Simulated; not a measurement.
Unnamed-code run on MgF2 (P1, 6 atoms in the cell): self-consistent single point.

Level of theory: PBE (plane waves, PAW; the unnamed code).

The change in words: atoms moved at random. Reference geometry:
```yaml
crystal:
  lattice:
    - [4.73273, 0.00000, 0.00000]
    - [0.00000, 4.73273, 0.00000]
    - [0.00000, 0.00000, 3.12442]
  atoms:
    - { symbol: Mg, position: [0.00000, 0.00000, 0.00000] }
    - { symbol: Mg, position: [0.50000, 0.50000, 0.50000] }
    - { symbol: F, position: [0.30300, 0.30300, 0.00000] }
    - { symbol: F, position: [0.80300, 0.19700, 0.50000] }
    - { symbol: F, position: [0.19700, 0.80300, 0.50000] }
    - { symbol: F, position: [0.69700, 0.69700, 0.00000] }
```

Reference input (self-consistent single point, DFT, PBE, plane waves, default PAW files): kpoints.mp_grid.grid = 4 4 6; hamiltonian.xc = pbe; hamiltonian.pseudopotentials = {kind: paw} (the program's default PAW files); scf.occupations.method = fermi_dirac; scf.occupations.width = 0.02 eV. This run's input differs from it in these lines:

Input for the unnamed code:
```diff
@@ -6,8 +6,8 @@
   atoms:
-    - { symbol: Mg, position: [0.00000000, 0.00000000, 0.00000000] }
-    - { symbol: Mg, position: [0.50000000, 0.50000000, 0.50000000] }
-    - { symbol: F, position: [0.30300000, 0.30300000, 0.00000000] }
-    - { symbol: F, position: [0.80300000, 0.19700000, 0.50000000] }
-    - { symbol: F, position: [0.19700000, 0.80300000, 0.50000000] }
-    - { symbol: F, position: [0.69700000, 0.69700000, 0.00000000] }
+    - { symbol: Mg, position: [0.00499600, 0.01016300, -0.01951600] }
+    - { symbol: Mg, position: [0.49105100, 0.49242100, 0.49583000] }
+    - { symbol: F, position: [0.29041200, 0.28962200, 0.01756900] }
+    - { symbol: F, position: [0.80704500, 0.20493000, 0.49770300] }
+    - { symbol: F, position: [0.20766700, 0.79831300, 0.50248700] }
+    - { symbol: F, position: [0.69883000, 0.70455100, 0.00592700] }
 kpoints:
```

Output, abridged:

```
SCF iter   1: F=—  HF=-7090.962232 eV  |F-HF|=—  |Δ(HF+E_count)|=         —  Δρ=7.21e-4  dr2=1.89e-4  ethr=1.77e-3  ⟨swp⟩=6.1  Hψ=7015  notcnv=0
all-band conjugate gradients solve this SCF's bands
preconditioner: auto → Resta (q_TF=auto, 2.562 Å⁻¹)
SCF iter   2: F=—  HF=-7090.962357 eV  |F-HF|=—  |Δ(HF+E_count)|=   1.25e-4  Δρ=3.90e-4  dr2=7.02e-5  ethr=3.94e-7  ⟨swp⟩=2.9  Hψ=3408  notcnv=0  defer=18
SCF iter   3: F=—  HF=-7090.962243 eV  |F-HF|=—  |Δ(HF+E_count)|=   1.14e-4  Δρ=1.66e-4  dr2=1.86e-5  ethr=1.46e-7  ⟨swp⟩=2.0  Hψ=2710  notcnv=0  defer=18
SCF iter   4: F=—  HF=-7090.962255 eV  |F-HF|=—  |Δ(HF+E_count)|=   1.18e-5  Δρ=5.62e-5  dr2=1.42e-6  ethr=3.87e-8  ⟨swp⟩=2.0  Hψ=2138  notcnv=0  defer=18
SCF iter   5: F=—  HF=-7090.962255 eV  |F-HF|=—  |Δ(HF+E_count)|=   1.21e-7  Δρ=3.37e-5  dr2=4.48e-7  ethr=2.96e-9  ⟨swp⟩=2.0  Hψ=2710  notcnv=0  defer=18
SCF iter   6: F=-7090.962255 eV  HF=-7090.962255 eV  |F-HF|=9.02e-9  |Δ(HF+E_count)|=   4.15e-7  Δρ=5.23e-6  dr2=1.04e-8  ethr=2.08e-10  ⟨swp⟩=6.1  Hψ=7032  notcnv=0
SCF 1 converged in 6 iterations: F = -7090.962255 eV  dr2 = 1.04e-8
Free energy (F): -7090.962255 eV
Internal energy: -7090.962255 eV  (E = F + TS)
E sigma→0 (E₀):  -7090.962255 eV
Fermi energy:    5.162394 eV
--- Forces (eV/Å), atoms counted from 1 ---
  atom   1  Mg    -0.56656514    -0.87578043     0.31881647
  atom   2  Mg     0.41905078     0.30411989     0.21246510
  atom   3  F      0.83059338     0.74541264    -0.25529143
  atom   4  F     -0.07258022    -0.08621186    -0.08685829
  atom   5  F     -0.38614573     0.25545015    -0.07538217
  atom   6  F     -0.22435130    -0.34300633    -0.11372826
--- Stress (GPa, compression-positive) ---
       -1.414922       0.549101       0.336810
        0.549101      -1.714049       0.174283
        0.336810       0.174283      -2.778456
  P = ⅓ Tr σ = -1.9691 GPa (-19.691 kbar)
  The stress holds the Pulay correction. Without it, at fixed plane waves, as pw.x and ABINIT print it: P = -2.5981 GPa
```

The run converged in 6 iterations. Against the reference run the free energy goes up by 22.5 meV/atom, the pressure goes from -2.28 to -1.97 GPa, the largest force goes from 0.072 to 1.145 eV/Å and the gap on the mesh goes from 6.661 to 6.497 eV.

The starting cell has typed, rounded lattice constants, without a prior relaxation at this level. Its lattice was rescaled by a random factor within 2.5 % of one. For this run, on top of that: atoms moved at random. Forces in this geometry exceed 1 eV/Å. The unnamed code's pressure includes its estimate of the finite-basis (Pulay) stress. Without the estimate this run gives -2.60 GPa.
